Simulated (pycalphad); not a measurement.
Effect of Mn content in Al-Mg-Mn

Computed with pycalphad from the COST 507 light-alloy database (1999), at 1 atm. The data set is of 1999 and partly superseded. Phase fractions are per mole of atoms.

Task: One of these alloys has its liquidus at 692 °C, its solidus at 654 °C, and holds fcc 0.77, AL12MN 0.23 at 257 °C. Which?
A. Al-0.2288Mg-4.614Mn (wt.%)
B. Al-0.2301Mg-3.481Mn (wt.%)
C. Al-0.2315Mg-2.334Mn (wt.%)
D. Al-0.2261Mg-6.841Mn (wt.%)
E. Al-0.2322Mg-1.756Mn (wt.%)

Result: B, Al-0.2301Mg-3.481Mn (wt.%). The others: Al-0.2322Mg-1.756Mn (wt.%), liquidus 657, solidus 654; Al-0.2315Mg-2.334Mn (wt.%), liquidus 667, solidus 654; Al-0.2288Mg-4.614Mn (wt.%), liquidus 716, solidus 654; Al-0.2261Mg-6.841Mn (wt.%), liquidus 762, solidus 653

Database names, with the compositions (at.%) that they take in these runs: AL12MN: Al 92 Mn 8.
